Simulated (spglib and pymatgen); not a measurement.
## Tm₆InCo₂: one structure

Space group Immm (No. 71); a = 9.2883 Å, b = 9.4165 Å, c = 9.7691 Å, α = β = γ = 90.00°

```json
[
 {"atom": "Tm", "site": "8l", "symmetry": "m..", "x": "0.0000", "y": "0.2867", "z": "0.2307"},
 {"atom": "Tm", "site": "8n", "symmetry": "..m", "x": "0.2886", "y": "0.3123", "z": "0.0000"},
 {"atom": "Tm", "site": "8m", "symmetry": ".m.", "x": "0.1974", "y": "0.0000", "z": "0.1860"},
 {"atom": "In", "site": "2b", "symmetry": "mmm", "x": "0.5000", "y": "0.0000", "z": "0.0000"},
 {"atom": "In", "site": "2d", "symmetry": "mmm", "x": "0.0000", "y": "0.5000", "z": "0.0000"},
 {"atom": "Co", "site": "4g", "symmetry": "m2m", "x": "0.0000", "y": "0.1187", "z": "0.0000"},
 {"atom": "Co", "site": "4i", "symmetry": "mm2", "x": "0.0000", "y": "0.0000", "z": "0.3887"}
]
```

### Question
Which reflections appear in the electron diffraction pattern down [011]?

### Answer
one of each Friedel pair, out to 0.65 1/Å (kinematic intensities, thin crystal, no double diffraction; above 0.5 % of the strongest):

| hkl | g (1/Å) | d (Å) | I (%) |
|---|---|---|---|
| 200 | 0.215 | 4.644 | 2.6 |
| 2 2 -2 | 0.365 | 2.738 | 100 |
| 2 -2 2 | 0.365 | 2.738 | 100 |
| 400 | 0.431 | 2.322 | 95 |
| 0 3 -3 | 0.442 | 2.260 | 0.9 |
| 2 3 -3 | 0.492 | 2.032 | 1.1 |
| 2 -3 3 | 0.492 | 2.032 | 1.1 |
| 4 2 -2 | 0.522 | 1.916 | 5.7 |
| 4 -2 2 | 0.522 | 1.916 | 5.7 |
| 0 4 -4 | 0.590 | 1.695 | 1.3 |
| 2 4 -4 | 0.628 | 1.592 | 1.5 |
| 2 -4 4 | 0.628 | 1.592 | 1.5 |
| 600 | 0.646 | 1.548 | 32 |

The structure is the DFT-relaxed one (GGA, GGA+U or r2SCAN) of Materials Project entry mp-1208240. By spglib and pymatgen, symprec 0.01 Å.
